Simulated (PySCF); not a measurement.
Gas-phase reaction: 3 GeH4 + C3H8 = 3 CH3GeH3 + H2

Energies from PySCF, thermal terms from the rigid-rotor harmonic-oscillator model, ideal gas at 1 bar. † marks an energy on the PBE0/def2-TZVP geometry and frequencies; other levels use their own. 6-31G* has spherical d functions here. All species are closed-shell singlets. B3LYP is the form with VWN-RPA correlation. Ge: all electrons, no relativistic terms.

```tsv
level	ΔH°(298 K), kJ
B3LYP/6-31G*	-3
HF/def2-TZVP†	-2
PBE/def2-TZVP†	…
ωB97M-V/def2-TZVP†	-27
ωB97X-V/def2-TZVP†	…
```

Q: Complete the blanks.

A: 
- PBE/def2-TZVP†, ΔH°(298 K), kJ: -26
- ωB97X-V/def2-TZVP†, ΔH°(298 K), kJ: -24
